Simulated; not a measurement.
Output of an unnamed-code run (abridged):

```
WARN dft: RAYON_NUM_THREADS=1 ignored (pool sized by the plan → 1); use --threads N
Pseudopotentials: kind: paw
Pseudopotential: Li, paw, valence charge 3
Pseudopotential: H, paw, valence charge 1
Crystal: 2 atoms, lattice volume = 17.235 Å³
Basis set: ecut = 420 eV, 331 PW (Γ), exchange–correlation on 40×40×40 points (8 copies of the dense FFT grid, shifted against one another)
Bands: 6, of which v1, the nominal top of the filled ones, is band 2 counted from 1 (1 counted from 0)
Symmetry: 8 space group operations
Space group: I4mm (ITA 107), of the structure as read, at distance tolerance 2.6e-5 Å
k-points: 102 of 1000 (time reversal used)
Initial density: superposition of atomic densities (neutral atoms: chi_scale 0, normalization atom), corrected by the library's trained network
Initial wavefunctions: pseudopotential atomic-orbital guess
Eigensolver: davidson
Functional: x = pbe(κ = 0.804, μ = 0.2195149727645171), c = pbe(β = 0.06672455060314922)
SCF iter   1: F=—  HF=-221.382192 eV  |F-HF|=—  |Δ(HF+E_count)|=         —  Δρ=9.22e-4  dr2=7.77e-5  ethr=1.77e-3  ⟨swp⟩=4.9  Hψ=4887  notcnv=0
all-band conjugate gradients solve this SCF's bands
preconditioner: auto → none
SCF iter   2: F=—  HF=-221.382208 eV  |F-HF|=—  |Δ(HF+E_count)|=   1.64e-5  Δρ=3.89e-4  dr2=1.23e-5  ethr=1.94e-6  ⟨swp⟩=1.8  Hψ=1512  notcnv=0
SCF iter   3: F=—  HF=-221.382221 eV  |F-HF|=—  |Δ(HF+E_count)|=   1.28e-5  Δρ=5.55e-5  dr2=3.67e-7  ethr=3.08e-7  ⟨swp⟩=2.0  Hψ=714  notcnv=0
iter 4 did not close the SCF: its close was put off for the readings that it lacked (scf_convergence_deferred on its scf_iter line)
SCF iter   4: F=-221.382222 eV  HF=-221.382222 eV  |F-HF|=4.26e-9  |Δ(HF+E_count)|=   6.87e-7  Δρ=8.85e-6  dr2=9.26e-9  ethr=9.17e-9  ⟨swp⟩=2.0  Hψ=714  notcnv=0
iter 5 did not close the SCF: its close was put off for the readings that it lacked (scf_convergence_deferred on its scf_iter line)
SCF iter   5: F=-221.382222 eV  HF=-221.382222 eV  |F-HF|=8.90e-11  |Δ(HF+E_count)|=   1.92e-9  Δρ=9.78e-7  dr2=7.77e-11  ethr=2.32e-10  ⟨swp⟩=1.9  Hψ=769  notcnv=0
SCF iter   6: F=-221.382222 eV  HF=-221.382222 eV  |F-HF|=2.84e-13  |Δ(HF+E_count)|=  1.19e-10  Δρ=8.73e-8  dr2=1.13e-12  ethr=1.94e-12  ⟨swp⟩=1.0  Hψ=1633  notcnv=0
SCF 1 converged in 6 iterations: F = -221.382222 eV  dr2 = 1.13e-12
SCF converged after 6 iterations
Free energy (F): -221.382222 eV
Harris-Foulkes:  -221.382222 eV  (|F-HF|=2.84e-13)
Internal energy: -221.382222 eV  (E = F + TS)
E sigma→0 (E₀):  -221.382222 eV
Fermi energy:    1.921670 eV
--- Per-component energies (eV) ---
  E_band       = -91.447966
  E_kinetic    = 35.457717
  E_local      = -127.133734  (includes V_loc(G=0)·N_el)
  E_nonlocal   = -31.796707
  E_hartree    = 35.604633
  E_xc         = -20.013312
  E_vxc        = -25.826695  (∫ρ·V_xc dr)
  E_paw        = -21.527411  (= ΣΔE_a)
  E_vpaw       = -13.356732  (= ΣTr[D̂ρ^β])
  E_aug_tail   = -0.001080  (compensation charges beyond the density's cutoff)
  E_ewald      = -91.972327
  E_smearing   = -0.000000  (= −TS)
  E_closure    = 0.000000  (closes the sum)
  Σ components = -221.382222   (vs F -221.382222, Δ=0.00e0)
--- Forces (eV/Å), atoms counted from 1 ---
  atom   1  Li     0.00000000     0.00000000    -0.04383339
  atom   2  H     -0.00000000     0.00000000     0.04383328
  max |Σ_I F_I| component: 1.11e-7 eV/Å
--- Stress (GPa, compression-positive) ---
       -2.266210       0.000000      -0.000000
        0.000000      -2.266210      -0.000000
       -0.000000       0.000000      -2.087562
  P = ⅓ Tr σ = -2.2067 GPa (-22.067 kbar)
  The stress holds the Pulay correction. Without it, at fixed plane waves, as pw.x and ABINIT print it: P = -2.3074 GPa
--- Band table (eV; the first three rows and the last of 102) ---
  k-point 0: bands = ["-43.9541", "-4.7988", "15.5691", "17.5913", "17.5913", "17.6434"]
  k-point 1: bands = ["-43.9507", "-4.6259", "14.2958", "16.5613", "17.2283", "17.2744"]
  k-point 2: bands = ["-43.9418", "-4.1199", "11.2873", "15.3197", "16.6376", "16.6590"]
  k-point 101: bands = ["-43.9076", "0.3698", "3.4397", "10.8744", "10.8744", "13.9587"]
```

The structure:

```xyz
2
Lattice="0.0000 2.0502 2.0502 2.0502 0.0000 2.0502 2.0502 2.0502 0.0000" Properties=species:S:1:pos:R:3 pbc="T T T"
Li     0.0000     0.0000     0.0500
H      2.0502     2.0502     2.0502
```

**Question.** Reconstruct the input of this run.

**Answer.** Other spellings and defaults could give the same log, and not every line can be read from it. The input that was run (DFT, PBE, plane waves, default PAW files):

Input for the unnamed code:
```yaml
# LiH
crystal:
  lattice:
    - [0.00000000, 2.05020000, 2.05020000]
    - [2.05020000, 0.00000000, 2.05020000]
    - [2.05020000, 2.05020000, 0.00000000]
  atoms:
    - { symbol: Li, position_ang: [0.00000000, 0.00000000, 0.05000028] }
    - { symbol: H, position_ang: [2.05020000, 2.05020000, 2.05020000] }
basis:
  ecutwfc: 420.0
kpoints:
  mp_grid: { grid: [10, 10, 10] }
hamiltonian:
  xc: pbe
  pseudopotentials: { kind: paw }
scf:
  occupations: { method: fermi_dirac, width: 0.05 }
output:
  forces: true
  eigenvalues: true
  stress: true
```

The starting cell has typed, rounded lattice constants, without a prior relaxation at this level. Its lattice was rescaled by up to half a per cent. One atom was moved a little off its site on purpose. The unnamed code's pressure includes its estimate of the finite-basis (Pulay) stress.

The unnamed code is a first-principles code.
